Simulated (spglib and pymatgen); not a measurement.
Space group P4₂/nmc, origin choice 1 (No. 137); a = b = 3.487 Å, c = 11.380 Å, α = β = γ = 90.00°

| atom | site | symmetry | x | y | z |
|---|---|---|---|---|---|
| Ge | 2b | -4m2 | 0.0000 | 0.0000 | 0.5000 |
| S | 4d | 2mm. | 0.5000 | 0.0000 | 0.1235 |

Q: Compute the powder pattern for Cu Kα radiation (λ = 1.54184 Å).

A: Simulated powder pattern, Cu Kα, λ = 1.54184 Å (kinematic, ideal powder, no thermal factors, no anomalous dispersion; the 30 strongest lines at most, above 1 %, up to 2θ = 90°):

```tsv
2θ (°)	d (Å)	I/Imax (%)	hkl
15.57	5.690	95	(002)
26.74	3.334	100	(101)
30.05	2.973	60	(102)
34.95	2.567	49	(103)
39.84	2.263	33	(112)
47.71	1.906	20	(105)
47.96	1.897	4.5	(006)
48.88	1.863	63	(114)
52.48	1.744	25	(200)
55.09	1.667	14	(202)
55.12	1.666	8.7	(106)
59.86	1.545	20	(211)
61.67	1.504	12	(212)
61.70	1.503	10	(116)
63.09	1.474	8.6	(107)
64.61	1.442	16	(213)
65.63	1.423	6.3	(008)
73.63	1.287	11	(215)
73.82	1.284	4.9	(206)
77.40	1.233	7.8	(220)
79.55	1.205	4.5	(222)
79.58	1.205	6.0	(216)
80.86	1.189	4.2	(109)
83.62	1.156	3.8	(301)
85.20	1.139	2.6	(302)
85.28	1.138	1.1	(0 0 10)
86.47	1.125	7.1	(217)
87.84	1.111	3.4	(303)
88.76	1.102	11	(208)
```

The structure is the DFT-relaxed one (GGA, GGA+U or r2SCAN) of Materials Project entry mp-1071032. By spglib and pymatgen, symprec 0.01 Å.
